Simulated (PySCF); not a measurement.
Gas-phase reaction: 2 SF3 = 2 SF2 + F2

Computed with PySCF and rigid-rotor harmonic-oscillator thermochemistry at 1 bar. 'Table' is the NASA 1993 thermochemical table (part measured, part estimated). After a fit of one offset per element over all species, the range-separated, M06-2X, PBE0/def2-QZVP and CCSD(T)/def2-TZVPP enthalpies, where run, lie to one side of the table for SF3 (+47 kJ/mol): a fault of the table's entry, another state or a shared error of the levels is possible; this was not checked at source. † marks an energy on the PBE0/def2-TZVP geometry and frequencies. Open shells (unrestricted): SF3 (multiplicity 2); the rest are closed-shell singlets. For this reaction the table lies outside the span of B3LYP, CCSD(T), M06-2X, MP2, PBE0, r2SCAN, ωB97M-V, ωB97X-V in their largest bases here; which side is off was not settled. The table's entry may be an old estimate for SF3, SF2 (not checked at source).

LDA/def2-TZVP† gives ΔH°(298 K) = 436.8 kJ.

### Question
What does BLYP/def2-TZVP† give, and where does the table lie?

### Answer
BLYP/def2-TZVP†: 349.5 kJ. Table: 412.8 kJ.
